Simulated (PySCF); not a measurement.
C₂H₆O₂Si₂, SMILES O1C=CO[SiH2][SiH2]1.

Geometry optimised at B3LYP-D3(BJ)/def2-SVP. This is a generated structure with no PubChem entry under its InChIKey; it may be hypothetical.

Method: PySCF with CAM-B3LYP/def2-TZVP.

Gas-phase values at a fixed geometry.

```json
{
 "total_energy": "-809.32200 hartree",
 "point_group": "C2",
 "highest_occupied_level": "-7.60 eV",
 "lowest_empty_level": "0.18 eV",
 "orbital_gap": "7.79 eV",
 "dipole_moment": "0.76 D",
 "quadrupole, principal values (traceless, Buckingham form, about the centre of nuclear charge)": "-5.32, -2.57, 7.89 D·Å",
 "mean_static_polarisability": "78.1 bohr³ (11.57 Å³)",
 "polarisability_principal_values": "63.8, 81.6, 88.8 bohr³"
}
```
